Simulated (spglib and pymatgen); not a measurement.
```cif
data_F12Na3Y3
_chemical_formula_sum 'Na3 Y3 F12'
_space_group_name_H-M_alt 'P1'
_space_group_IT_number 1
_space_group_name_Hall 'P 1'
_cell_length_a 5.94635
_cell_length_b 6.89285
_cell_length_c 6.89831
_cell_angle_alpha 61.410
_cell_angle_beta 64.532
_cell_angle_gamma 64.487
loop_
_atom_site_label
_atom_site_type_symbol
_atom_site_symmetry_multiplicity
_atom_site_Wyckoff_symbol
_atom_site_fract_x
_atom_site_fract_y
_atom_site_fract_z
_atom_site_occupancy
Na1 Na 1 a 0.66490 0.97920 0.67250 1
Na2 Na 1 a 0.66550 0.50040 0.18290 1
Na3 Na 1 a 0.33120 0.92290 0.41200 1
Y1 Y 1 a 0.99760 0.99680 0.00550 1
Y2 Y 1 a 0.00260 0.49750 0.50020 1
Y3 Y 1 a 0.33540 0.41820 0.91210 1
F1 F 1 a 0.04180 0.77570 0.81910 1
F2 F 1 a 0.05150 0.31790 0.27340 1
F3 F 1 a 0.36270 0.50550 0.53760 1
F4 F 1 a 0.36070 0.04170 0.00540 1
F5 F 1 a 0.59490 0.65990 0.69950 1
F6 F 1 a 0.59320 0.20390 0.15800 1
F7 F 1 a 0.75480 0.23360 0.73450 1
F8 F 1 a 0.75750 0.74130 0.24710 1
F9 F 1 a 0.25310 0.12500 0.63340 1
F10 F 1 a 0.27570 0.62880 0.12690 1
F11 F 1 a 0.97910 0.87850 0.38360 1
F12 F 1 a 0.97780 0.38430 0.88540 1
```

Q: With the formal charges Na +1, Y +3, F -1, give the electrostatic site potentials and the Ewald energy per formula unit.

A: Ewald energy -69.99 eV per NaYF4 (-6753 kJ/mol). Potentials: Na (1a at 0.665, 0.979, 0.672) -13.04 V, Na (1a at 0.665, 0.500, 0.183) -12.84 V, Na (1a at 0.331, 0.923, 0.412) -13.52 V, Y (1a at 0.998, 0.997, 0.006) -27.44 V, Y (1a at 0.003, 0.498, 0.500) -27.36 V, Y (1a at 0.335, 0.418, 0.912) -27.51 V, F (1a at 0.042, 0.776, 0.819) 10.61 V, F (1a at 0.051, 0.318, 0.273) 10.85 V, F (1a at 0.363, 0.506, 0.538) 10.78 V, F (1a at 0.361, 0.042, 0.005) 10.64 V, F (1a at 0.595, 0.660, 0.700) 10.78 V, F (1a at 0.593, 0.204, 0.158) 10.73 V, F (1a at 0.755, 0.234, 0.735) 12.13 V, F (1a at 0.758, 0.741, 0.247) 10.90 V, F (1a at 0.253, 0.125, 0.633) 10.79 V, F (1a at 0.276, 0.629, 0.127) 12.26 V, F (1a at 0.979, 0.879, 0.384) 10.63 V, F (1a at 0.978, 0.384, 0.885) 12.47 V (zero of potential: the cell average). This is the point-charge term alone, without repulsion, polarisation or covalency.

The structure is the DFT-relaxed one (GGA, GGA+U or r2SCAN) of Materials Project entry mp-1220768. (spglib and pymatgen; tolerance 0.01 Å.)
